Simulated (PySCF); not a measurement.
ReO3Cl, SMILES [O]=[Re](=[O])(=[O])[Cl], multiplicity 1.

The structure is a stationary point at PBE0-D3(BJ)/def2-SVP. The spin state was assumed, not searched. The isomer is the one that the SMILES or the coordinates give; other isomers of the formula were not compared. The def2 effective core potentials stand for the cores of Re; spin–orbit coupling is left out.

The numbers are results of PBE0-D3(BJ)/def2-SVP (PySCF), not measurements.

Frequencies are harmonic and unscaled.

Modes within 1.5 cm⁻¹ of each other (mostly degenerate sets) share a row, with their intensities summed.

```json
[
 {"mode": "1–2", "ν (cm⁻¹)": "186", "IR (km/mol)": "6.4", "moving atoms (share of kinetic energy)": "O 63 %, Cl 26 %, Re 12 %"},
 {"mode": "3", "ν (cm⁻¹)": "301", "IR (km/mol)": "2.9", "moving atoms (share of kinetic energy)": "O 77 %, Cl 18 %"},
 {"mode": "4–5", "ν (cm⁻¹)": "354", "IR (km/mol)": "4.4", "moving atoms (share of kinetic energy)": "O 95 %"},
 {"mode": "6", "ν (cm⁻¹)": "437", "IR (km/mol)": "51.0", "moving atoms (share of kinetic energy)": "Cl 69 %, Re 23 %, O 8 %"},
 {"mode": "7–8", "ν (cm⁻¹)": "1031", "IR (km/mol)": "316.3", "moving atoms (share of kinetic energy)": "O 89 %, Re 11 %"},
 {"mode": "9", "ν (cm⁻¹)": "1071", "IR (km/mol)": "37.4", "moving atoms (share of kinetic energy)": "O 97 %"}
]
```
